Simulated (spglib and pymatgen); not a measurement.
La(CoP)₂: a form to analyse

La(CoP)$_{2}$: tetragonal, a = 3.8004 Å, b = 3.8004 Å, c = 11.0141 Å, α = 90.00°, β = 90.00°, γ = 90.00°.

Problem. Compute d for (-1 1 2) and (-1 -2 3) and their interplanar angle.

Solution. d(-1 1 2) = 2.415 Å, d(-1 -2 3) = 1.542 Å, angle between normals 94.2°; both lie in the zone [713].

Problem. Give the spacings of the planes (2 -1 -1) and (331) and the angle between them.

Solution. d(2 -1 -1) = 1.680 Å, d(331) = 0.893 Å, angle between normals 72.6°; both lie in the zone [2 -5 9].

Problem. Give the spacings of the planes (-1 3 -2) and (2 -1 -1) and the angle between them.

Solution. d(-1 3 -2) = 1.174 Å, d(2 -1 -1) = 1.680 Å, angle between normals 130.6°; both lie in the zone [-1 -1 -1].

Coordinates from mp-4402 of the Materials Project (computed, not measured). Analysis: spglib and pymatgen, 0.01 Å.
